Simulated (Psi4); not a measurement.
Psi4 input (wB97X-D/6-31G*):

```
memory 1500 MB

molecule {
0 2
Li   -1.19907200   -0.85376900    0.01581400
Li    1.58419000   -0.95596900   -0.00583800
Li   -0.38511700    1.80973800   -0.00997600
symmetry c1
no_reorient
no_com
}

set {
  basis 6-31G*
  reference uks
  scf_type pk
  dft_radial_points 99
  dft_spherical_points 590
  e_convergence 1e-8
  d_convergence 1e-7
  maxiter 150
}

e = energy('wb97x-d')
print_out(f'\nFINAL {e:.10f} DIPOLE {variable("CURRENT DIPOLE")[0]:.6f} {variable("CURRENT DIPOLE")[1]:.6f} {variable("CURRENT DIPOLE")[2]:.6f}\n')
```

From the output:

```
       4A     -0.208269

    Beta Virtual:

       5A     -0.020672     6A     -0.008232     7A      0.010375
       8A      0.011497     9A      0.038670    10A      0.046714
      11A      0.056123    12A      0.070550    13A      0.087188
      14A      0.109567    15A      0.112355    16A      0.155060
      17A      0.171279    18A      0.176648    19A      0.194568
      20A      0.201245    21A      0.219413    22A      0.238370
      23A      0.240685    24A      0.254837    25A      0.277522
      26A      0.396122    27A      0.442952    28A      0.454056
      29A      0.470824    30A      0.483923    31A      0.518961
      32A      0.535143    33A      0.582705    34A      0.603498
      35A      0.611176    36A      0.613877    37A      0.694943
      38A      0.717729    39A      0.727194    40A      0.762887
      41A      0.924516    42A      0.951238    43A      1.227929
      44A      1.477447    45A      1.516765

    Final Occupation by Irrep:
              A
    DOCC [     4 ]
    SOCC [     1 ]
    NA   [     5 ]
    NB   [     4 ]

  @UKS Final Energy:   -22.51522937260754

   => Energetics <=

    Nuclear Repulsion Energy =              4.8226510215782374
    One-Electron Energy =                 -39.0245635989754049
    Two-Electron Energy =                  15.3638122165269166
    DFT Exchange-Correlation Energy =      -3.6741310657727206
    Empirical Dispersion Energy =          -0.0029979459645652
    VV10 Nonlocal Energy =                  0.0000000000000000
    Total Energy =                        -22.5152293726075357

  UHF NO Occupations:
  HONO-2 :    3  A 1.9999995
  HONO-1 :    4  A 1.9785595
  HONO-0 :    5  A 1.0000000
  LUNO+0 :    6  A 0.0214405
  LUNO+1 :    7  A 0.0000005
  LUNO+2 :    8  A 0.0000005
  LUNO+3 :    9  A 0.0000002

Computation Completed

Properties will be evaluated at   0.000000,   0.000000,   0.000000 [a0]

Properties computed using the SCF density matrix

 Multipole Moments:

 ------------------------------------------------------------------------------------
     Multipole            Electronic (a.u.)      Nuclear  (a.u.)        Total (a.u.)
 ------------------------------------------------------------------------------------

 L = 1.  Multiply by 2.5417464519 to convert [e a0] to [Debye]
 Dipole X            :          0.2877796            0.0000057            0.2877853
 Dipole Y            :          0.2049103            0.0000000            0.2049103
 Dipole Z            :         -0.0037955            0.0000000           -0.0037955
 Magnitude           :                                                    0.3533030

 ------------------------------------------------------------------------------------

FINAL -22.5152293726 DIPOLE 0.287785 0.204910 -0.003795

*** Psi4 exiting successfully. Buy a developer a beer!
```

The geometry given is a B3LYP-D3(BJ)/def2-TZVP minimum.
